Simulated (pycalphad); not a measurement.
Source of the numbers: pycalphad with the COST 507 light-alloy database (1999); pressure 1 atm. The database dates from 1999; later assessments differ in places, in temperatures and in the compounds included. Kinetics are ignored, which matters at the lower temperatures.

Molar enthalpy of Al-30.71Ta (wt.%) in equilibrium (SER reference):

| T (°C) | H (kJ/mol) | phases |
|---|---|---|
| 1577 | 53.74 | liquid |
| 1502 | 51.35 | liquid |
| 1427 | 47.46 | liquid + AL3M_D022 |
| 1352 | 42.81 | liquid + AL3M_D022 |
| 1277 | 39.24 | liquid + AL3M_D022 |
| 1202 | 36.17 | liquid + AL3M_D022 |
| 1127 | 33.38 | liquid + AL3M_D022 |
| 1052 | 30.75 | liquid + AL3M_D022 |
| 977 | 28.23 | liquid + AL3M_D022 |
| 902 | 25.77 | liquid + AL3M_D022 |
| 827 | 23.35 | liquid + AL3M_D022 |
| 752 | 20.95 | liquid + AL3M_D022 |
| 677 | 18.55 | liquid + AL3M_D022 |
| 602 | 8.06 | fcc + AL3M_D022 |
| 527 | 5.70 | fcc + AL3M_D022 |
| 452 | 3.45 | fcc + AL3M_D022 |
| 377 | 1.27 | fcc + AL3M_D022 |
| 302 | -0.84 | fcc + AL3M_D022 |
| 227 | -2.89 | fcc + AL3M_D022 |

Cooling from 1502 °C to 602 °C, across the freezing range, releases 43.3 kJ/mol, or 1190 J/g. The slope is 32 J/(mol K) in the liquid and 31 J/(mol K) just below the solidus, where it includes any heat of precipitation. Liquidus 1457 °C, solidus 661 °C. Changes were sought between steps of 75 K, so a narrower field can be missed.

Database names, with the compositions (at.%) that they take in these runs: AL3M_D022: Al 75 Ta 25.
